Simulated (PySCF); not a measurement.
NaH, SMILES [NaH]. Geometry: PBE0-D3(BJ)/def2-TZVPD.

Method: PBE0-D3(BJ)/def2-TZVPD (PySCF).

Harmonic wavenumbers (cm⁻¹): 1171. Rotational constants (GHz): 147.5 (linear); symmetry number 1.

Work out the zero-point energy and the ideal-gas rigid-rotor harmonic-oscillator thermochemistry at 298.15 K and 1 atm.

ZPE = ½ Σ hcν = ½ × 1171 cm⁻¹ = 1.67 kcal/mol. H − E(el) = 3.76 kcal/mol. Entropy in cal/(mol K): translation 35.46, rotation 9.42, vibration 0.05, total 44.93. G − E(el) = -9.64 kcal/mol. Cp = 7.18 cal/(mol K).
